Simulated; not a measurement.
AlF, SMILES `[F][Al]` (lower singlet) (charge 0, multiplicity 1). This singlet lies 3.28 eV below the relaxed triplet at the level composite: frozen-core CCSD(T) with HF/cc-pV5Z and the correlation energy extrapolated as X^-3 from cc-pVQZ and cc-pV5Z, plus CCSDT(Q) minus CCSD(T) in cc-pVTZ // B3LYP-D3(BJ)/def2-TZVP.

Method: frozen-core CCSD(T)/6-31g // B3LYP-D3(BJ)/def2-TZVP run with an electronic-structure code.

Input for the program:
```yaml
crystal:
  periodic: [false, false, false]
  atoms:
    - { symbol: F, position_ang: [0.835789, -0.000004, -0.000003] }
    - { symbol: Al, position_ang: [-0.835789, 0.000004, 0.000003] }
basis:
  gaussian: { orbitals: "6-31g" }
correlation:
  method: ccsd_t
```

Output:

```
Functional definition: HF
216 factors; integrals over basis functions are off by at most 2.5e-4 eV
mean field evaluation 1: about -9287.4831 eV, gradient 3.0e1 eV
mean field evaluation 2: about -9287.4879 eV, gradient 3.0e1 eV
mean field evaluation 4: about -9289.2222 eV, gradient 9.1e-1 eV
mean field evaluation 8: about -9289.2284 eV, gradient 1.3e-3 eV
mean field evaluation 16: about -9289.2218 eV, gradient 1.8e-1 eV
mean field -9289.22838785 eV, -341.3728467884 hartree, gradient 1.8e-6 eV, S^2 0.000000; 0 other end points of the search recorded, 0 dependent functions left out
6 core orbitals not correlated
reference -9289.22838785 eV, -341.3728467884 hartree; 5, 5 occupied and 11, 11 virtual orbitals, 216 factors
second order -4.18761533 eV of doubles, -0.00000000 eV of singles
cycle   1  -4.16623901 eV  change    2.1e-2 eV  update   8.9e-2
cycle   2  -4.35547492 eV  change   -1.9e-1 eV  update   3.3e-2
cycle   3  -4.42560723 eV  change   -7.0e-2 eV  update   1.9e-2
cycle   4  -4.42193019 eV  change    3.7e-3 eV  update   2.9e-3
cycle   5  -4.42062877 eV  change    1.3e-3 eV  update   1.2e-3
cycle   6  -4.42088593 eV  change   -2.6e-4 eV  update   3.9e-4
cycle   7  -4.42086392 eV  change    2.2e-5 eV  update   1.3e-4
cycle   8  -4.42082814 eV  change    3.6e-5 eV  update   2.9e-5
cycle   9  -4.42083849 eV  change   -1.0e-5 eV  update   7.7e-6
cycle  10  -4.42084185 eV  change   -3.4e-6 eV  update   2.1e-6
perturbative correction -0.06405948 eV, -0.0023541424 hartree
Total energy: -9293.71328918 eV, -341.5376638723 hartree
```
